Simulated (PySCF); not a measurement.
GeH8N2Si, SMILES [GeH3][NH][SiH2]N.

Geometry optimised at r2SCAN-D4/def2-SVP. This is a generated structure with no PubChem entry under its InChIKey; it may be hypothetical. Other conformers were not sampled.

Two levels are set side by side: PBE/def2-TZVP (PySCF) and HF/def2-TZVP (PySCF). Same geometry, gas phase. Differences are taken from unrounded values.

| quantity | HF | PBE | PBE minus HF |
|---|---|---|---|
| orbital gap (eV) | 13.82 | 5.44 | -8.38 |
| highest occupied level (eV) | -10.46 | -5.81 | 4.66 |
| lowest empty level (eV) | 3.36 | -0.36 | -3.72 |
| dipole moment (D) | 1.07 | 1.26 | 0.19 |
| mean polarisability (bohr³) | 65.0 | 74.8 | 9.8 |

PBE's occupied levels lie high since its potential decays too fast outside the molecule; exact exchange lowers them and widens the gap. Loosely held outer electrons make PBE densities more polarisable. Differences between two approximate levels are no errors against the true value.

Rough cost on one machine, each run with all the roots and properties that it gave: HF against PBE about 1/3.
